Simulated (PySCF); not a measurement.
CCl₂F₂, charge +1, doublet, at a GFN2-xTB geometry (a state made from the parent by changing its charge; the spin is typed, not shown lowest); DF-SVWN5/6-31+G* (PySCF).

Input for PySCF:
```python
from pyscf import gto, scf, dft

mol = gto.M(
    atom='''
F    -0.086110   -1.297288   -1.002360
C    -0.043135   -0.521956    0.027020
F    -0.118958   -1.184145    1.130817
Cl   -1.251361    0.856147   -0.064679
Cl    1.375150    0.641772   -0.012864
''',
    basis='6-31+g*',
    charge=1,
    spin=1,
    verbose=4,
)

mf = dft.UKS(mol)
mf.xc = 'lda,vwn'
mf = mf.density_fit(auxbasis='def2-universal-jkfit')
mf.kernel()
```

Output, abridged:

```
PySCF version 2.14.0

[INPUT] verbose = 4
[INPUT] num. atoms = 5
[INPUT] num. electrons = 57
[INPUT] charge = 1
[INPUT] spin (= nelec alpha-beta = 2S) = 1
[INPUT] symmetry False subgroup None
[INPUT] Mole.unit = angstrom
[INPUT] Symbol           X                Y                Z      unit          X                Y                Z       unit  Magmom
[INPUT]  1 F     -0.086110000000  -1.297288000000  -1.002360000000 AA   -0.162724316586  -2.451519024685  -1.894185878219 Bohr   0.0
[INPUT]  2 C     -0.043135000000  -0.521956000000   0.027020000000 AA   -0.081513336383  -0.986353889073   0.051060399886 Bohr   0.0
[INPUT]  3 F     -0.118958000000  -1.184145000000   1.130817000000 AA   -0.224798040326  -2.237709741773   2.136934427002 Bohr   0.0
[INPUT]  4 Cl    -1.251361000000   0.856147000000  -0.064679000000 AA   -2.364729572962   1.617883352368  -0.122225596011 Bohr   0.0
[INPUT]  5 Cl     1.375150000000   0.641772000000  -0.012864000000 AA    2.598656880196   1.212773314414  -0.024309436866 Bohr   0.0

nuclear repulsion = 304.756376152892
number of shells = 44
number of NR pGTOs = 203
number of NR cGTOs = 98
basis = 6-31+g*
ecp = {}

******** <class 'pyscf.df.df_jk.DFUKS'> ********
method = DFUKS
initial guess = minao
damping factor = 0
level_shift factor = 0
DIIS = <class 'pyscf.scf.diis.CDIIS'>
diis_start_cycle = 1
diis_space = 8
diis_damp = 0
SCF conv_tol = 1e-09
SCF conv_tol_grad = None
SCF max_cycles = 50
direct_scf = False
number electrons alpha = 29  beta = 28
XC library pyscf.dft.libxc version 7.1.2
    S. Lehtola, C. Steigemann, M. J. T. Oliveira, and M. A. L. Marques,  SoftwareX 7, 1–5 (2018)
XC functionals = lda,vwn
    P. A. M. Dirac,  Math. Proc. Cambridge Philos. Soc. 26, 376 (1930)
    F. Bloch,  Z. Phys. 57, 545 (1929)
    S. H. Vosko, L. Wilk, and M. Nusair,  Can. J. Phys. 58, 1200 (1980)
radial grids:
    Treutler-Ahlrichs [JCP 102, 346 (1995); DOI:10.1063/1.469408] (M4) radial grids

becke partition: Becke, JCP 88, 2547 (1988); DOI:10.1063/1.454033
pruning grids: <function nwchem_prune>
grids dens level: 3
symmetrized grids: False
atomic radii adjust function: <function treutler_atomic_radii_adjust>
small_rho_cutoff = 0
Set gradient conv threshold to 3.16228e-05
tot grids = 80408
init E= -1154.27591135576

cycle= 1 E= -1153.03899126668  delta_E= 1.24  |g|= 0.546  |ddm|=  1.9
cycle= 2 E= -1152.54541648498  delta_E= 0.494  |g|= 1.32  |ddm|= 1.53
cycle= 3 E= -1153.17029142462  delta_E= -0.625  |g|= 0.0705  |ddm|= 0.967
cycle= 4 E= -1153.1719727199  delta_E= -0.00168  |g|= 0.041  |ddm|= 0.117
cycle= 5 E= -1153.17236791016  delta_E= -0.000395  |g|= 0.0183  |ddm|= 0.0524
cycle= 6 E= -1153.17255631481  delta_E= -0.000188  |g|= 0.00203  |ddm|= 0.0269
cycle= 7 E= -1153.17255829256  delta_E= -1.98e-06  |g|= 0.000473  |ddm|= 0.00313
cycle= 8 E= -1153.17255841175  delta_E= -1.19e-07  |g|= 9.32e-05  |ddm|= 0.000947
cycle= 9 E= -1153.17255840636  delta_E= 5.39e-09  |g|= 0.000118  |ddm|= 0.000292
cycle= 10 E= -1153.17255841565  delta_E= -9.29e-09  |g|= 4.7e-05  |ddm|= 0.000257
cycle= 11 E= -1153.17255841734  delta_E= -1.69e-09  |g|= 6.91e-06  |ddm|= 8.51e-05
cycle= 12 E= -1153.17255841738  delta_E= -3.32e-11  |g|= 1.24e-06  |ddm|= 1.29e-05
Extra cycle  E= -1153.17255841737  delta_E= 3.64e-12  |g|= 2.41e-06  |ddm|= 2.66e-06
converged SCF energy = -1153.17255841737  <S^2> = 0.75115904  2S+1 = 2.0011587
```
